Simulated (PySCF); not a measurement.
Gas-phase reaction: TeF6 + O = TeF4 + F2O

Method: PySCF energies plus ideal-gas RRHO corrections (1 bar). † marks an energy on the PBE0/def2-TZVP geometry and frequencies. MP2 freezes the core. Open shells (unrestricted): O (multiplicity 3); the rest are closed-shell singlets. Spin-orbit splitting is ignored; it lowers the true energy and changes the entropy of O. Te: scalar-relativistic def2 core potential, no spin-orbit coupling. MP2 isn't extrapolated to the basis-set limit.

M06-2X/def2-TZVP† gives ΔH°(298 K) = 239 kJ.

Task: What do PBE0/def2-QZVP†, PBE/def2-TZVP†, MP2/def2-TZVPP† give?

Result: PBE0/def2-QZVP†: 196 kJ; PBE/def2-TZVP†: 87 kJ; MP2/def2-TZVPP†: 228 kJ. For scale, ΔH°(298 K) is 239 kJ at this level, 190 kJ at ωB97M-V/def2-TZVP†, and runs from -239 to 486 kJ over the 17 levels computed.
